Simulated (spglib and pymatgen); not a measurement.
## TiNb(PO4)3: a form to analyse

This cell was written in a non-standard basis with a shifted origin.

```xyz
34
Lattice="11.5109 18.5732 -3.8098 4.6422 14.9054 0.6012 0.3321 -8.4134 3.0320" Properties=species:S:1:pos:R:3 pbc="T T T"
Nb     8.0236    10.3870     0.1008
Nb     2.2682     1.1004     2.0057
O     12.9799    19.1008    -0.0539
O      6.0383    10.2438     0.3611
O     11.0285    16.8186    -2.5219
O      6.2677     6.8765    -0.8075
O      9.3367    15.5466    -0.7546
O      8.0500    11.9101     1.3430
O      3.9470     1.5346     2.9315
O      4.7845     5.8243     2.6617
O      7.9187     8.7793    -1.0968
O      7.2064     6.8320     1.8113
O      1.7126    -2.8447     2.6050
O      4.8446     8.1709     1.2026
O      9.9753    10.4144    -0.1320
O      7.7205    11.5388    -1.4629
O      8.2536     9.1360     1.6539
O      3.8397     5.8747     0.0529
O      6.1965     4.5364     0.6495
O     11.3330    17.1920     0.2183
O     11.2280    14.0851    -2.1648
O     11.5224    14.4634     0.5687
O      3.0022     1.5687     0.2434
O     12.0645    19.1268    -2.6934
O     13.0412    21.4735    -1.5218
O      2.9216    -0.7818     1.7606
P      7.9449    16.1751    -0.6604
P      4.7282     9.6719     0.9620
P      3.0368    -2.2930     2.0886
P     11.8828    22.4608    -1.1639
P     11.0376    18.1327    -3.2950
P     11.9269    18.4359     0.8699
Ti    11.2621    15.6124    -0.9710
Ti     5.5067     6.3258     0.9339
```

Question: Reduce this cell to its standard setting and name the space group.

Answer: Trigonal, point group 3m, Pearson symbol hR34; the primitive cell holds 34 atoms. Sites, in one of the equivalent choices of origin:

Space group R3c, hexagonal axes (No. 161); a = 8.7335 Å, b = 8.7335 Å, c = 22.1806 Å, α = 90.00°, β = 90.00°, γ = 120.00°

```tsv
atom	site	symmetry	x	y	z
Ti	6a	3.	0.0000	0.0000	0.3586
Nb	6a	3.	0.0000	0.0000	0.1400
P	18b	1	0.3879	0.0477	0.0841
O	18b	1	0.1968	0.1675	0.3065
O	18b	1	0.1698	0.1967	0.1938
O	18b	1	0.0301	0.1966	0.4078
O	18b	1	0.2010	0.0285	0.0915
```

The structure is the DFT-relaxed one (GGA, GGA+U or r2SCAN) of Materials Project entry mp-1216943. By spglib and pymatgen, symprec 0.01 Å.
